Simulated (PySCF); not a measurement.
Gas-phase reaction: 2 SnH₂ + 4 Cl → SnCl₄ + SnH₄

Energies from PySCF, thermal terms from the rigid-rotor harmonic-oscillator model, ideal gas at 1 bar. † marks an energy on the PBE0/def2-TZVP geometry and frequencies; other levels use their own. MP2 freezes the core. Open shells (unrestricted): Cl (multiplicity 2); the rest are closed-shell singlets. Spin-orbit splitting is ignored; it lowers the true energy and changes the entropy of Cl. Sn: scalar-relativistic def2 core potential, no spin-orbit coupling. SnH₂: computed as isolated molecules; such fragments, hydroxides, amides, oligomers or adducts are transient or little studied in the gas. MP2 isn't extrapolated to the basis-set limit.

LDA/def2-TZVP† gives ΔH°(298 K) = -1522 kJ.

Task: What do MP2/def2-TZVPP†, M06-2X/def2-TZVP†, PBE0/def2-TZVP give?

Result: MP2/def2-TZVPP†: -1345 kJ; M06-2X/def2-TZVP†: -1342 kJ; PBE0/def2-TZVP: -1302 kJ. For scale, ΔH°(298 K) is -1522 kJ at this level, -1320 kJ at ωB97M-V/def2-TZVP†, and runs from -1522 to -983 kJ over the 18 levels computed.
